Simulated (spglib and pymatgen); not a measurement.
Space group P2₁/c (No. 14); a = 5.4034 Å, b = 13.7005 Å, c = 7.5817 Å, α = γ = 90.00°, β = 109.86°

| atom | site | symmetry | x | y | z |
|---|---|---|---|---|---|
| Na | 4e | 1 | 0.1388 | 0.7297 | 0.0464 |
| Tb | 4e | 1 | 0.0179 | 0.4941 | 0.2519 |
| Si | 4e | 1 | 0.4297 | 0.3597 | 0.1438 |
| Si | 4e | 1 | 0.4186 | 0.1378 | 0.0679 |
| O | 4e | 1 | 0.3135 | 0.2491 | 0.0802 |
| O | 4e | 1 | 0.3867 | 0.3778 | 0.3460 |
| O | 4e | 1 | 0.2148 | 0.4345 | 0.0159 |
| O | 4e | 1 | 0.7345 | 0.3641 | 0.1689 |
| O | 4e | 1 | 0.2023 | 0.0616 | 0.0830 |
| O | 4e | 1 | 0.7161 | 0.1254 | 0.1990 |

Which reflections appear in the electron diffraction pattern down [112]?

one of each Friedel pair, out to 0.64 1/Å (kinematic intensities, thin crystal, no double diffraction; above 0.5 % of the strongest):

```
hkl      g (1/Å)  d (Å)  I (%)
-------  -------  -----  -----
0 2 -1     0.202  4.940     19
1 -1 0     0.210  4.765    9.7
1 1 -1     0.212  4.716     20
1 -3 1     0.354  2.828    2.9
1 3 -2     0.358  2.797     29
0 4 -2     0.405  2.470     23
2 -2 0     0.420  2.382     61
2 2 -2     0.424  2.358     66
1 -5 2     0.537  1.863    6.6
1 5 -3     0.541  1.848    2.3
2 -4 1     0.545  1.834    4.6
3 -1 -1    0.563  1.776     11
3 1 -2     0.566  1.768     15
0 6 -3     0.607  1.647     10
3 -3 0     0.630  1.588     16
3 3 -3     0.636  1.572    6.6
```

The structure is the DFT-relaxed one (GGA, GGA+U or r2SCAN) of Materials Project entry mp-1198731. Worked out with spglib and pymatgen to 0.01 Å.
